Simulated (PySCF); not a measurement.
Gas-phase reaction: 3 GeH2 + 4 CH3OCH3 ⇌ 2 Ge(CH3)4 + 2 H + Ge(OH)4

Energies from PySCF, thermal terms from the rigid-rotor harmonic-oscillator model, ideal gas at 1 bar. † marks an energy on the PBE0/def2-TZVP geometry and frequencies; other levels use their own. MP2 freezes the core. 6-31G* has spherical d functions here. Open shells (unrestricted): H (multiplicity 2); the rest are closed-shell singlets. Ge: all electrons, no relativistic terms. GeH2, Ge(OH)4: computed as isolated molecules; such fragments, hydroxides, amides, oligomers or adducts are transient or little studied in the gas. MP2 isn't extrapolated to the basis-set limit.

PBE/def2-SVP gives ΔH°(298 K) = -658 kJ.

Problem. What do MP2/def2-SVP†, HF/6-31G*, PBE0/def2-TZVP give?

Solution. MP2/def2-SVP†: -856 kJ; HF/6-31G*: -605 kJ; PBE0/def2-TZVP: -779 kJ. For scale, ΔH°(298 K) is -658 kJ at this level, -772 kJ at ωB97M-V/def2-TZVP†, and runs from -998 to 96 kJ over the 18 levels computed († marks an energy on the PBE0/def2-TZVP geometry).
